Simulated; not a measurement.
CH6GeSi, SMILES `[CH3][Ge][SiH3]` (lower singlet) (charge 0, multiplicity 1). This singlet lies 0.70 eV below the relaxed triplet at the level frozen-core CCSD(T)/cc-pVDZ // B3LYP-D3(BJ)/def2-TZVP.

Calculation: frozen-core CCSD(T)/cc-pVTZ // B3LYP-D3(BJ)/def2-TZVP run with an electronic-structure code.

Input for the program:
```yaml
crystal:
  periodic: [false, false, false]
  atoms:
    - { symbol: C, position_ang: [1.65126, 0.059952, 0.16834] }
    - { symbol: Ge, position_ang: [0.547513, -0.254152, -1.488385] }
    - { symbol: Si, position_ang: [-1.592477, -0.093673, -0.247072] }
    - { symbol: H, position_ang: [2.697431, 0.241713, -0.075299] }
    - { symbol: H, position_ang: [1.585526, -0.849593, 0.776857] }
    - { symbol: H, position_ang: [1.26962, 0.877962, 0.783784] }
    - { symbol: H, position_ang: [-1.534673, -0.664894, 1.126982] }
    - { symbol: H, position_ang: [-2.765101, -0.685828, -0.941609] }
    - { symbol: H, position_ang: [-1.859098, 1.368514, -0.1036] }
basis:
  gaussian: { orbitals: cc-pVTZ }
correlation:
  method: ccsd_t
```

Output:

```
Functional definition: HF
1108 factors; integrals over basis functions are off by at most 1.0e-3 eV
mean field evaluation 1: about -65459.4046 eV, gradient 2.7e1 eV
mean field evaluation 2: about -65459.4973 eV, gradient 2.7e1 eV
mean field evaluation 4: about -65462.0161 eV, gradient 3.1e0 eV
mean field evaluation 8: about -65462.0802 eV, gradient 2.0e-1 eV
mean field evaluation 16: about -65461.4193 eV, gradient 1.3e1 eV
mean field -65462.08050762 eV, -2405.6870868632 hartree, gradient 6.3e-6 eV, S^2 0.000000; 0 other end points of the search recorded, 0 dependent functions left out; unrestricted orbitals would lower it
15 core orbitals not correlated
reference -65462.08050762 eV, -2405.6870868632 hartree; 14, 14 occupied and 162, 162 virtual orbitals, 1108 factors
second order -13.07474170 eV of doubles, -0.00000000 eV of singles
cycle   1  -13.85362374 eV  change   -7.8e-1 eV  update   9.5e-2
cycle   2  -14.34939472 eV  change   -5.0e-1 eV  update   3.2e-2
cycle   3  -14.40896257 eV  change   -6.0e-2 eV  update   1.4e-2
cycle   4  -14.40416678 eV  change    4.8e-3 eV  update   4.5e-3
cycle   5  -14.40373404 eV  change    4.3e-4 eV  update   1.5e-3
cycle   6  -14.40313381 eV  change    6.0e-4 eV  update   5.5e-4
cycle   7  -14.40319974 eV  change   -6.6e-5 eV  update   1.9e-4
cycle   8  -14.40329008 eV  change   -9.0e-5 eV  update   7.7e-5
cycle   9  -14.40328397 eV  change    6.1e-6 eV  update   3.5e-5
cycle  10  -14.40327720 eV  change    6.8e-6 eV  update   2.1e-5
perturbative correction -0.59222412 eV, -0.0217638348 hartree
Total energy: -65477.07600893 eV, -2406.2381613722 hartree
```
